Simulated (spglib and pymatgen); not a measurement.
The cell below is in an arbitrary setting: basis, origin, orientation and order of atoms are not standard.

```
Pd(Se3Br)2
1.0
    3.00174    -1.27797    -9.10018
   -2.83681    -3.61806   -14.44907
   -8.26707     2.60787     0.13631
Br Pd Se
2 1 6
Direct
  0.00763   0.57612   0.08760
  0.95173   0.30544   0.00352
  0.97968   0.94078   0.54556
  0.76988   0.18312   0.05390
  0.56152   0.50839   0.46108
  0.18948   0.69844   0.03722
  0.39784   0.37317   0.63004
  0.26796   0.80257   0.94717
  0.69140   0.07899   0.14395
```

Task: Reduce this cell to its standard setting and name the space group.

Result: Triclinic, point group -1, Pearson symbol aP9; the primitive cell holds 9 atoms. Sites, in one of the equivalent choices of origin:

Space group P-1 (No. 2); a = 5.183 Å, b = 7.776 Å, c = 8.257 Å, α = 65.39°, β = 80.04°, γ = 85.64°

| atom | site | symmetry | x | y | z |
|---|---|---|---|---|---|
| Pd | 1a | -1 | 0.0000 | 0.0000 | 0.0000 |
| Se | 2i | 1 | 0.0325 | 0.5242 | 0.7507 |
| Se | 2i | 1 | 0.1501 | 0.7485 | 0.2634 |
| Se | 2i | 1 | 0.1494 | 0.2339 | 0.4831 |
| Br | 2i | 1 | 0.6633 | 0.1212 | 0.1774 |

The structure is the DFT-relaxed one (GGA, GGA+U or r2SCAN) of Materials Project entry mp-2422143. By spglib and pymatgen, symprec 0.01 Å.
